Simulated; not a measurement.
Potential energy curve for SMILES FCF (CH₂F₂). The C1–F5 bond (C1 also carries F, H, H; F5 carries nothing else) is stretched with both fragments frozen at the PBE0/def2-TZVP optimised geometry.

RHF/cc-pVTZ; MRCISD+Q = FIC MRCISD+Q on CASSCF(2,2)/cc-pVTZ, frozen core.

Energies relative to the lowest point of each curve near equilibrium, in kJ/mol:

```csv
R / Å,RHF
1.21,40.0
1.27,8.0
1.35,0.1
1.47,33.2
1.55,71.8
1.82,232.7
2.02,348.8
2.22,450.4
2.40,528.8
2.68,629.2
2.97,711.1
4.75,953.8
```

### Question
Predict the corresponding MRCISD+Q column.

### Answer
1.21: 52.9; 1.27: 15.5; 1.35: 0.0; 1.47: 21.3; 1.55: 51.9; 1.82: 186.1; 2.02: 283.5; 2.22: 365.1; 2.40: 420.3; 2.68: 472.3; 2.97: 496.6; 4.75: 513.5 (kJ/mol).

The restricted form behind RHF keeps the bonding electrons paired and can't separate into open-shell fragments.
